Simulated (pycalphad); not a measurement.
Source of the numbers: pycalphad with the COST 507 light-alloy database (1999); pressure 1 atm. The data set is of 1999 and partly superseded. The system is extrapolated from its subsystems; higher-order compounds may be missing. Amounts are mole fractions of atoms.

Give the equilibrium state of Mg-7.868Zn-14.55Cr (wt.%) at 1050 K.

liquid, fraction 0.922, with 9.2 Zn, <0.01 Cr wt.%; bcc, fraction 0.078, with <0.01 Zn, >99.99 Cr wt.%.

Give the equilibrium state of Mg-7.868Zn-14.55Cr (wt.%) at 570 K.

hcp, fraction 0.898, with 6.0 Zn, 0.01 Cr wt.%; bcc, fraction 0.078, with <0.01 Zn, >99.99 Cr wt.%; MGZN, fraction 0.024, with 74.5 Zn, no Cr wt.%.

Database names, with the compositions (at.%) that they take in these runs: MGZN: Zn 52 Mg 48. An entry "none" or "no" means that the model of the phase leaves that element out.
